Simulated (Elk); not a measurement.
A self-consistent single point of SiRu (Pm-3m, 2 atoms in the cell) with Elk.

Computed with LDA (PW92), all-electron FP-LAPW, Elk's shipped species files, LAPW+lo basis in Elk 10.2.4.

The change in words: lattice scaled by 0.98. Reference geometry:
```
CELL_PARAMETERS angstrom
      2.91612     0.00000     0.00000
      0.00000     2.91612     0.00000
      0.00000     0.00000     2.91612
ATOMIC_POSITIONS crystal
  Si 0.50000 0.50000 0.50000
  Ru 0.00000 0.00000 0.00000
```

Reference input (self-consistent single point, DFT, LDA (PW92), all-electron FP-LAPW, Elk's shipped species files, LAPW+lo basis): rgkmax = 8; swidth = 0.00367493 Ha; ngridk = 8 8 8; gmaxvr = 14 1/bohr; nxoapwlo = 1; rmtscf = 0.93; maxscl = 100. This run's input differs from it in these lines:

```diff
@@ -22,5 +22,5 @@
 avec
-    5.5106681465    0.0000000000    0.0000000000
-    0.0000000000    5.5106681465    0.0000000000
-    0.0000000000    0.0000000000    5.5106681465
+    5.4004555395    0.0000000000    0.0000000000
+    0.0000000000    5.4004555395    0.0000000000
+    0.0000000000    0.0000000000    5.4004555395
```

Log, with long lists cut:

```
│ Self-consistent loop started │
│ Loop number : 1 │
 total energy                :     -4812.76011813
│ Loop number : 2 │
 total energy                :     -4813.13843820
RMS change in Kohn-Sham potential (target) :   0.1917857864     (  0.1000000000E-05)
Absolute change in total energy (target)   :   0.3783200699     (  0.1000000000E-03)
│ Loop number : 3 │
 total energy                :     -4814.84957047
RMS change in Kohn-Sham potential (target) :   0.1469520987     (  0.1000000000E-05)
Absolute change in total energy (target)   :    1.805712284     (  0.1000000000E-03)
│ Loop number : 4 │
   [... lines left out ...]
Absolute change in total energy (target)   :   0.8040008079E-03 (  0.1000000000E-03)
│ Loop number : 14 │
 total energy                :     -4816.52730399
RMS change in Kohn-Sham potential (target) :   0.1566506088E-06 (  0.1000000000E-05)
Absolute change in total energy (target)   :   0.2291798291E-03 (  0.1000000000E-03)
│ Loop number : 15 │
 total energy                :     -4816.52730852
RMS change in Kohn-Sham potential (target) :   0.5499284645E-07 (  0.1000000000E-05)
Absolute change in total energy (target)   :   0.6182461129E-04 (  0.1000000000E-03)
Convergence targets achieved

│ Loop number : 16 │

Energies :
 Fermi                       :     0.549810635240
 total energy                :     -4816.52730897

Density of states at Fermi energy :    4.798756608
 (states/Hartree/unit cell)

Estimated indirect band gap :   0.1649277183E-01
 from k-point     31 to k-point     30
Estimated direct band gap   :   0.2255320221E-01
 at k-point     31

Charges :
 core                        :    38.00000000
 valence                     :    20.00000000
 interstitial                :    3.155105320
 muffin-tins (core leakage)
  species :    1 (Si)
   atom    1                 :    11.99730200     (  0.3043410001E-02)
  species :    2 (Ru)
   atom    1                 :    42.84759268     (  0.1754222261E-06)
 total in muffin-tins        :    54.84489468
 total calculated charge     :    57.99852759
 total charge                :    58.00000000
 error                       :   0.1472406912E-02

│ Self-consistent loop stopped │
```

The run converged in 16 iterations. The count includes the last loop, which Elk runs after its targets are met. Against the reference run the free energy rises by 6.4 meV/atom.

The starting cell comes from a database of computed structures (which also holds hypothetical and non-ambient phases and stackings), without a prior relaxation at this level. For this run, on top of that: lattice scaled by 0.98. Spin polarisation is off. Values depend on the basis (sphere radii, cutoffs, local orbitals), which need not be converged. The log's line on a gap gives a spacing of levels on this mesh, which the program prints for metals too.
